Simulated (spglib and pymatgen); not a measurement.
The cell below is in an arbitrary setting: basis, origin, orientation and order of atoms are not standard.

```
Na2FeNiF7
1.0
   -3.46384     7.67742     9.51500
    4.35836    -1.64132     5.75799
   -2.65132     6.85124    -0.93522
F Fe Na Ni
14 2 4 2
Direct
  0.04302   0.18782   0.86023
  0.68302   0.77822   0.34883
  0.99872   0.63912   0.93983
  0.31242   0.64902   0.59083
  0.46552   0.82962   0.34893
  0.68412   0.26832   0.25443
  0.26132   0.53382   0.25733
  0.41422   0.71482   0.01663
  0.68302   0.17722   0.74783
  0.41422   0.31582   0.61763
  0.04302   0.58582   0.25823
  0.31242   0.04702   0.98883
  0.04132   0.09512   0.35603
  0.72392   0.72992   0.67343
  0.36232   0.68292   0.80523
  0.86252   0.68252   0.30503
  0.86742   0.17402   0.79883
  0.36002   0.18882   0.30623
  0.85452   0.69102   0.82133
  0.85452   0.19022   0.32053
  0.36282   0.68282   0.30483
  0.36282   0.18182   0.80383
```

Q: Find the space group, the conventional cell and the occupied Wyckoff positions.

A: Orthorhombic, point group mm2, Pearson symbol oI44; the primitive cell holds 22 atoms. Sites, in one of the equivalent choices of origin:

Space group Imm2 (No. 44); a = 7.3018 Å, b = 10.4319 Å, c = 7.5653 Å, α = β = γ = 90.00°

```csv
atom,site,symmetry,x,y,z
Na,4c,.m.,0.2496,0.0000,0.5101
Na,4d,m..,0.0000,0.2463,0.2509
Fe,4d,m..,0.0000,0.2501,0.7522
Ni,4c,.m.,0.2505,0.0000,0.0018
F,8e,1,0.3005,0.3656,0.3160
F,4d,m..,0.0000,0.1573,0.5232
F,2b,mm2,0.0000,0.5000,0.3991
F,8e,1,0.3010,0.1347,0.1869
F,4d,m..,0.5000,0.1587,0.4820
F,2a,mm2,0.0000,0.0000,0.1033
```

The structure is the DFT-relaxed one (GGA, GGA+U or r2SCAN) of Materials Project entry mp-561395. (spglib and pymatgen; tolerance 0.01 Å.)
